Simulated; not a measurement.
# Random alloy of the MnP-type NiSi-NiGe line, x = 0.375 (64 atoms): geometry optimisation, part 3 of 3

How does random alloy of the MnP-type NiSi-NiGe line, x = 0.375 (64 atoms) relax, and what do bonds and levels look like afterwards?

Kohn-Sham DFT, PBE, PAW (set soft_2), plane waves.

The cell: 32 Ni, 20 Si and 12 Ge. The host structure and its lattice constant were typed by rule, without a check against the phase diagram. The main run has no spin polarisation.

So far. Step 3 (Cell and atoms relaxed): The relaxation changed the energy by -19.1 meV/atom, and atoms moved by 0.077 Å r.m.s., 0.16 Å at most. Step 6 (K-mesh 3×4×3): Forces differ from those of the single point at the relaxed geometry by 7.9 meV/Å r.m.s.; the energy by +5.5 meV/atom and the pressure by +0.10 GPa. It took 9.9 s and 9 cycles; the reference's time can't be set against it, since the two runs asked for unlike analyses.

## Step 7: Functional r2SCAN (500 eV)

The meta-GGA r2SCAN uses the kinetic energy density as well as the density and its gradient. Besides, the cutoff goes from 420 to 500 eV.

This step: Kohn-Sham DFT, r2SCAN, PAW (set soft_2), plane waves.

input.yaml

```yaml
crystal:
  lattice:
    - [10.66044, -0.00084, -0.0015]
    - [-0.00054, 6.65178, -0.00207]
    - [-0.00162, -0.00349, 11.54233]
  atoms:
    [... the 64 atom lines of step 5 ...]
kpoints:
  mp_grid: { grid: [2, 3, 2] }
hamiltonian:
  xc: r2scan
scf:
  occupations: { method: fermi_dirac, width: 0.1 }
output:
  forces: true
  stress: true
  populations: true
  dos:
    method: { smearing: { sigma: 0.08 } }
    de: 0.05
    projected: { site_lists: { Ge: [Ge], Ni: [Ni], Si: [Si] } }
  eigenvalues: true
```

Started as:

```sh
> dft run input.yaml --threads 6 --pin off --max-ram 102400MiB --backend cuda --events-out ev --progress --plain --runs-dir out
```

Numbers of over 12 decimals in the logs are rounded to 6 here.

Log:

```text
[...]
GPU FFT provider: cuFFT
GPU libraries: cuBLAS 13.8.2, cuFFT 12.4.0, cuSOLVER 12.3.4
Crystal: 64 atoms, lattice volume = 818.477 Å³
Basis set: ecut = 500 eV, 20761 PW (Γ), exchange–correlation on 320×200×360 points (64 copies of the dense FFT grid, shifted against one another)
Bands: 495, of which v1, the nominal top of the filled ones, is band 412 counted from 1 (411 counted from 0)
Symmetry: 1 space group operations
[...]
k-points: 8 of 12 (time reversal used)
[...]
GPU buffer pool allocated for 360000 grid points (all kernels)
[...]
SCF iter   1: F=—  HF=-251488.740735 eV  |F-HF|=—  |Δ(HF+E_count)|=         —  Δρ=2.83e-2  dr2=5.39e0  dr2_τ=1.63e0  ethr=1.77e-3  ⟨swp⟩=5.4  Hψ=14204  notcnv=0  defer=103
[...]
SCF iter  16: F=—  HF=-251490.378152 eV  |F-HF|=—  |Δ(HF+E_count)|=   1.75e-7  Δρ=2.06e-5  dr2=2.82e-6  dr2_τ=8.20e-9  ethr=1.19e-10  ⟨swp⟩=2.0  Hψ=6754  notcnv=0  defer=356  recentre
SCF iter  17: F=-251490.378152 eV  HF=-251490.378152 eV  |F-HF|=5.17e-8  |Δ(HF+E_count)|=   1.80e-7  Δρ=3.82e-6  dr2=9.77e-8  dr2_τ=4.92e-10  ethr=1.21e-11  ⟨swp⟩=9.4  Hψ=23320  notcnv=0
SCF 1 converged in 17 iterations: F = -251490.378152 eV  dr2 = 9.77e-8
[...]
SCF converged after 17 iterations
Free energy (F): -251490.378152 eV
[...]
Internal energy: -251489.947666 eV  (E = F + TS)
E sigma→0 (E₀):  -251490.162909 eV
Entropy (-TS):   -0.430486 eV (-6.726 meV/atom)
Fermi energy:    14.669273 eV
[...]
Σ components = -251490.378152   (vs F -251490.378152, Δ=0.00e0)
--- Forces (eV/Å), atoms counted from 1 ---
  atom   1  Ni    -0.07728598     0.04075301     0.10094794
  atom   2  Ni     0.08144815     0.03677528     0.08795663
  atom   3  Ni     0.06958936     0.01627245    -0.07984495
  atom   4  Ni    -0.05057379     0.02638599    -0.07986128
[...]
atom  64  Si    -0.00908004     0.00711450     0.02016115
  max |Σ_I F_I| component: 3.41e-5 eV/Å
--- Stress (GPa, compression-positive) ---
       -5.496822      -0.001636      -0.006552
       -0.001636      -4.448325       0.002639
       -0.006551       0.002639      -4.810234
  P = ⅓ Tr σ = -4.9185 GPa (-49.185 kbar)
--- Band table (eV; the first three rows and the last of 8) ---
[...]
--- Löwdin populations: 64 sites ---
  site symbol       q [e]
     0     Ni     17.4806
     1     Ni     17.4812
     2     Ni     17.4863
[...]
63     Si      4.2636
  spilling = 0.008577 (of n_electrons = 824.000000)
```

It took 11 s on 1 × NVIDIA H100 80GB HBM3 with 6 threads of AMD EPYC 7R13 (Zen 3), shared host; peak memory 2.4 GiB.

That memory is the host's; the program planned up to 19.5 GiB on the GPU.

Geometry and reference: those of the single point at the relaxed geometry.

Forces differ from those of the single point at the relaxed geometry by 53 meV/Å r.m.s.; the pressure by -4.9 GPa. It took 11 s and 17 cycles; the reference's time can't be set against it, since the two runs asked for unlike analyses.

## Step 8: Functional PBEsol

PBEsol restores the gradient expansion of exchange for slowly varying densities and usually gives shorter bonds in solids than PBE.

This step: Kohn-Sham DFT, PBEsol, PAW (set soft_2), plane waves.

Edit input.yaml of step 7 so:

```diff
@@ -10,3 +10,3 @@
 hamiltonian:
-  xc: r2scan
+  xc: pbesol
 scf:
```

Log:

```text
[...]
GPU FFT provider: cuFFT
GPU libraries: cuBLAS 13.8.2, cuFFT 12.4.0, cuSOLVER 12.3.4
Crystal: 64 atoms, lattice volume = 818.477 Å³
Basis set: ecut = 420 eV, 15977 PW (Γ), exchange–correlation on 144×90×160 points (8 copies of the dense FFT grid, shifted against one another)
Bands: 495, of which v1, the nominal top of the filled ones, is band 412 counted from 1 (411 counted from 0)
Symmetry: 1 space group operations
[...]
k-points: 8 of 12 (time reversal used)
[...]
GPU buffer pool allocated for 259200 grid points (all kernels)
[...]
SCF iter   1: F=—  HF=-249263.046193 eV  |F-HF|=—  |Δ(HF+E_count)|=         —  Δρ=1.62e-2  dr2=1.21e0  ethr=1.77e-3  ⟨swp⟩=5.1  Hψ=13880  notcnv=0  defer=107
[...]
SCF iter   9: F=—  HF=-249262.864443 eV  |F-HF|=—  |Δ(HF+E_count)|=   1.20e-7  Δρ=7.06e-6  dr2=4.65e-7  ethr=1.84e-10  ⟨swp⟩=2.0  Hψ=6707  notcnv=0  defer=337
SCF iter  10: F=-249262.864443 eV  HF=-249262.864443 eV  |F-HF|=4.83e-8  |Δ(HF+E_count)|=   5.00e-8  Δρ=2.25e-6  dr2=5.06e-8  ethr=1.21e-11  ⟨swp⟩=9.0  Hψ=18336  notcnv=0
SCF 1 converged in 10 iterations: F = -249262.864443 eV  dr2 = 5.06e-8
[...]
SCF converged after 10 iterations
Free energy (F): -249262.864443 eV
[...]
Internal energy: -249262.396473 eV  (E = F + TS)
E sigma→0 (E₀):  -249262.630458 eV
Entropy (-TS):   -0.467970 eV (-7.312 meV/atom)
Fermi energy:    14.639040 eV
[...]
Σ components = -249262.864443   (vs F -249262.864443, Δ=0.00e0)
--- Forces (eV/Å), atoms counted from 1 ---
  atom   1  Ni    -0.02835070     0.02519975     0.00725374
  atom   2  Ni     0.02557075     0.02358304    -0.00033228
  atom   3  Ni     0.00549037     0.00951936    -0.00787790
  atom   4  Ni    -0.00214966     0.01503113    -0.00203782
[...]
atom  64  Si     0.06592419     0.00294008    -0.02585069
  max |Σ_I F_I| component: 2.40e-5 eV/Å
--- Stress (GPa, compression-positive) ---
       -6.348110       0.000750       0.003601
        0.000750      -5.977698       0.001723
        0.003601       0.001723      -6.368911
  P = ⅓ Tr σ = -6.2316 GPa (-62.316 kbar)
--- Band table (eV; the first three rows and the last of 8) ---
[...]
--- Löwdin populations: 64 sites ---
  site symbol       q [e]
     0     Ni     17.4825
     1     Ni     17.4833
     2     Ni     17.4882
[...]
63     Si      4.2610
  spilling = 0.008637 (of n_electrons = 824.000000)
```

Wall time 11 s (1 × NVIDIA H100 80GB HBM3 with 6 threads); peak memory 2.1 GiB; 22 s of CPU time.

That memory is the host's; the program planned up to 18.2 GiB on the GPU.

Geometry and reference: those of the single point at the relaxed geometry.

Forces differ from those of the single point at the relaxed geometry by 29 meV/Å r.m.s.; the pressure by -6.2 GPa. It took 11 s and 10 cycles; the reference's time can't be set against it, since the two runs asked for unlike analyses.

## Step 9: Cost against change

Differences are against the single point at the relaxed geometry (Kohn-Sham DFT, PBE, PAW (set soft_2), plane waves), whose r.m.s. force component is 5.6e-4 eV/Å. Energies are set beside the reference only for runs with its functional, potentials and electron count. Times are for 1 × NVIDIA H100 80GB HBM3 with 6 threads of AMD EPYC 7R13 (Zen 3), shared host. The reference's time includes grids, which some other runs skip.

```
                       run  Δ force, r.m.s. (meV/Å)  Δ energy (meV/atom)  Δ pressure (GPa)  cycles   time  host memory (GiB)  planned on the GPU (GiB)
                 reference                        -                    -                 -       9  5.4 s                2.1                        18
              k-mesh 3×4×3                     7.90                 5.52             0.102       9  9.9 s                2.1                        24
functional r2SCAN (500 eV)                     53.1                    -             -4.93      17   11 s                2.4                        20
         functional PBEsol                     29.3                    -             -6.24      10   11 s                2.1                        18
```

## Step 10: Summary of results

| Quantity | Value |
| --- | --- |
| energy change in the relaxation | -19.07 meV/atom |
| r.m.s. displacement | 0.077 Å |
| largest displacement | 0.164 Å |
| free energy per atom | -3924.2890 eV/atom |
| density | 6.718 g/cm³ |
| pressure | 0.008219 GPa |
| r.m.s. force component | 0.00056 eV/Å |
| wall time of the 6 DFT runs | 68 s |

In words: Relaxation lowers the energy by 19.1 meV/atom and moves atoms by 0.077 Å r.m.s.; the r.m.s. force component goes from 0.36 to 5.6e-4 eV/Å. Displacements are taken in the final cell, so they leave out its strain. The cell grew by 0.1 % in volume. First to last step the energy falls by 1.221 eV, across changes of basis; the largest move, 0.16 Å, is that of Ni2, with 1 other atom within 2 % of it. 57 levels are partly filled, by over 2 % (on the run's k-points): no clear gap opens at this level.

Among the changes of functional, dispersion, potentials or spin set against this reference, functional r2SCAN (500 eV) moves the forces most, by 53 meV/Å r.m.s.

[Logs are printed without paths, hosts, clocks, repeated set-up lines and the standing remarks that a program may print on its own settings, such as how far it seeks lower states.]

[Hosts, paths, dates, database ids (printed as entryN), source tags and the programs' standing remarks are cut or masked in the printed files.]
